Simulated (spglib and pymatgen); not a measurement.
```cif
data_H8Ba2O6
_chemical_formula_sum 'Ba2 H8 O6'
_space_group_name_H-M_alt 'Pmc21'
_space_group_IT_number 26
_space_group_name_Hall 'P 2c -2'
_cell_length_a 3.93115
_cell_length_b 6.28137
_cell_length_c 6.89446
_cell_angle_alpha 90.000
_cell_angle_beta 90.000
_cell_angle_gamma 90.000
loop_
_atom_site_label
_atom_site_type_symbol
_atom_site_symmetry_multiplicity
_atom_site_Wyckoff_symbol
_atom_site_fract_x
_atom_site_fract_y
_atom_site_fract_z
_atom_site_occupancy
Ba1 Ba 2 a 0.00000 0.35248 0.25301 1
H1 H 2 b 0.50000 0.69739 0.11051 1
H2 H 2 b 0.50000 0.01430 0.08371 1
H3 H 4 c 0.20064 0.12486 0.80989 1
O1 O 2 a 0.00000 0.20394 0.86466 1
O2 O 2 b 0.50000 0.56590 0.03659 1
O3 O 2 b 0.50000 0.02756 0.22364 1
```

Q: Which lines does a powder of this crystal give with Cu Kα radiation (λ = 1.54184 Å)?

A: Simulated powder pattern, Cu Kα, λ = 1.54184 Å (kinematic, ideal powder, no thermal factors, no anomalous dispersion; the 30 strongest lines at most, above 1 %, up to 2θ = 90°):

```tsv
2θ (°)	d (Å)	I/Imax (%)	hkl
14.10	6.281	57	(010)
19.11	4.643	100	(011)
22.62	3.931	51	(100)
25.85	3.447	56	(002)
26.75	3.332	32	(110)
29.56	3.022	9.4	(012)
29.78	3.000	73	(111)
31.30	2.858	62	(021)
34.61	2.592	56	(102)
36.62	2.454	15	(120)
37.54	2.396	51	(112)
38.96	2.312	83	(121)
41.86	2.158	24	(013)
43.21	2.094	11	(030)
46.18	1.966	20	(200)
48.09	1.892	25	(113)
49.12	1.855	17	(023)
49.31	1.848	10	(130)
50.42	1.810	18	(211)
51.04	1.790	17	(032)
53.68	1.708	14	(202)
54.72	1.677	22	(123)
56.50	1.629	15	(132)
56.85	1.620	21	(221)
64.08	1.453	13	(213)
69.71	1.349	11	(223)
70.06	1.343	10	(142)
71.27	1.323	13	(232)
75.41	1.260	9.5	(134)
81.67	1.179	9.2	(151)
```

Coordinates from mp-23904 of the Materials Project (computed, not measured). Worked out with spglib and pymatgen to 0.01 Å.
